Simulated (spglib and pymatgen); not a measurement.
# ZnH$_{2}$(SO$_{4}$)$_{2}$ in P2₁/c

Space group P2₁/c (No. 14); a = 4.9761 Å, b = 8.3772 Å, c = 8.3146 Å, α = γ = 90.00°, β = 117.13°

| atom | site | symmetry | x | y | z |
|---|---|---|---|---|---|
| Zn | 2a | -1 | 0.0000 | 0.0000 | 0.0000 |
| H | 4e | 1 | 0.4435 | 0.4794 | 0.1568 |
| S | 4e | 1 | 0.6613 | 0.1765 | 0.2203 |
| O | 4e | 1 | 0.0840 | 0.6230 | 0.3084 |
| O | 4e | 1 | 0.6970 | 0.3454 | 0.2788 |
| O | 4e | 1 | 0.3668 | 0.1504 | 0.0627 |
| O | 4e | 1 | 0.3303 | 0.5836 | 0.1140 |

**Question.** Generate every atomic position in the conventional cell.

**Answer.** 26 atoms, in fractional coordinates:

```csv
atom,x,y,z
Zn,0.0000,0.0000,0.0000
Zn,0.0000,0.5000,0.5000
H,0.4435,0.0206,0.6568
H,0.4435,0.4794,0.1568
H,0.5565,0.5206,0.8432
H,0.5565,0.9794,0.3432
S,0.3387,0.6765,0.2797
S,0.3387,0.8235,0.7797
S,0.6613,0.1765,0.2203
S,0.6613,0.3235,0.7203
O,0.0840,0.6230,0.3084
O,0.0840,0.8770,0.8084
O,0.9160,0.1230,0.1916
O,0.9160,0.3770,0.6916
O,0.3030,0.6546,0.7212
O,0.3030,0.8454,0.2212
O,0.6970,0.1546,0.7788
O,0.6970,0.3454,0.2788
O,0.3668,0.1504,0.0627
O,0.3668,0.3496,0.5627
O,0.6332,0.6504,0.4373
O,0.6332,0.8496,0.9373
O,0.3303,0.5836,0.1140
O,0.3303,0.9164,0.6140
O,0.6697,0.0836,0.3860
O,0.6697,0.4164,0.8860
```

Coordinates from mp-24502 of the Materials Project (computed, not measured). (spglib and pymatgen; tolerance 0.01 Å.)
